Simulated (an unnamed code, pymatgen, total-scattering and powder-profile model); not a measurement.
# Which form of GaAs2Pb?

Calculated pattern (pymatgen): kinematic powder X-ray diffraction, neutral independent atoms without anomalous dispersion, Lorentz-polarisation factor of an unpolarised beam without monochromator, no thermal factor.

Reference patterns for Cr Kα (mean) X-rays, λ = 2.291 Å (the strongest 22 lines at most, each phase's strongest in the range = 100):

A. GaAs2Pb: I-42d, a = 6.186 Å, c = 11.861 Å, 16 atoms in the cell, 6.25 g/cm³.

d 5.485 Å (12, 101), d 3.520 Å (100, 112), d 3.331 Å (12, 103), d 3.093 Å (6.8, 200), d 2.965 Å (2.4, 004), d 2.694 Å (15, 211), d 2.267 Å (4.0, 213), d 2.215 Å (3.7, 105), d 2.187 Å (21, 220), d 2.140 Å (42, 204), d 2.032 Å (5.1, 301)

B. GaAs2Pb: P-4m2, a = 4.219 Å, c = 6.381 Å, 4 atoms in the cell, 6.24 g/cm³.

d 6.381 Å (7.7, 001), d 4.219 Å (13, 100), d 3.519 Å (100, 101), d 3.191 Å (3.9, 002), d 2.983 Å (4.8, 110), d 2.702 Å (14, 111), d 2.545 Å (9.3, 102), d 2.179 Å (43, 112), d 2.127 Å (3.4, 003), d 2.109 Å (21, 200), d 2.003 Å (1.7, 201)

C. GaAs2Pb: R3m, a = 4.163 Å, c = 22.665 Å, 12 atoms in the cell, 6.25 g/cm³.

d 7.555 Å (21, 003), d 3.777 Å (34, 006), d 3.561 Å (15, 101), d 3.436 Å (100, 012), d 3.042 Å (12, 104), d 2.822 Å (17, 015), d 2.518 Å (1.9, 009), d 2.409 Å (15, 107), d 2.228 Å (44, 018), d 2.082 Å (42, 110), d 2.007 Å (4.6, 113)

All phases are invented structures, not known compounds.

Simulated profile: kinematic lines, pseudo-Voigt shape with a Gaussian part from the instrument and a Lorentzian part 0.9λ/(D cos θ) + 4ε tan θ from the sample; no absorption or asymmetry.

The scan: X-rays of λ = 0.4959 Å; 2° to 13° in steps of 0.003°; instrument width H² = U tan²θ + V tan θ + W with U = 0.000717, V = -0.000183, W = 0.000187 deg²; strongest peak 30000 counts, Poisson noise, background 0.5 % of it at low angle. Picked peaks:

```
2θ (°)  height
 3.762    19.1
 7.527    34.3
 7.986    15.2
 8.277   100.0
 9.352    12.2
10.082    18.3
11.301     2.0
11.816    16.5
12.781    49.5
```

Q: Which form is this?

C (GaAs2Pb, R3m): its lines 003 (d = 7.555 Å) at 3.76°, 006 (d = 3.777 Å) at 7.53°, 012 (d = 3.436 Å) at 8.28° and 018 (d = 2.228 Å) at 12.78° stand free of the others.

The sample is form C alone (an ideal sample).

Wall times in the study that this comes from, which may hold more runs than are used here (GaAs2Pb), all on 4 threads of Arm Neoverse V1, shared host:

| program | run | level | atoms | k-mesh | cutoff | runs | wall time |
| --- | --- | --- | --- | --- | --- | --- | --- |
| pymatgen | X-ray powder pattern | – | – | – | – | 3 | 1.5 s each |
| unnamed code | cell relaxation | r2SCAN | 8 | 6×6×6 | 500 eV | 1 | 2.4 min |
| unnamed code | cell relaxation | r2SCAN | 4 | 6×6×5 | 500 eV | 1 | 43 s |
| unnamed code | cell relaxation | r2SCAN | 4 | 7×7×7 | 500 eV | 1 | 82 s |

[Logs are printed without paths, hosts, clocks, repeated set-up lines and the standing remarks that a program may print on its own settings, such as how far it seeks lower states.]

[A formula made up here can match a known compound.]
